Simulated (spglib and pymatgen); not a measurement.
KSb5O13: monoclinic, a = 5.5605 Å, b = 16.8467 Å, c = 5.5716 Å, α = 90.00°, β = 107.24°, γ = 90.00°.

Q: Give the spacings of the planes (311) and (2 -1 3) and the angle between them.

A: d(311) = 1.541 Å, d(2 -1 3) = 1.303 Å, angle between normals 30.2°; both lie in the zone [4 -7 -5].

Q: Compute d for (3 -2 2) and (2 3 -2) and their interplanar angle.

A: d(3 -2 2) = 1.291 Å, d(2 3 -2) = 2.081 Å, angle between normals 85.5°; both lie in the zone [-2 10 13].

Q: Compute d for (3 -1 3) and (-1 3 -2) and their interplanar angle.

A: d(3 -1 3) = 1.098 Å, d(-1 3 -2) = 1.998 Å, angle between normals 158.2°; both lie in the zone [-7 3 8].

Structure: Materials Project mp-1223385, relaxed with DFT. By spglib and pymatgen, symprec 0.01 Å.
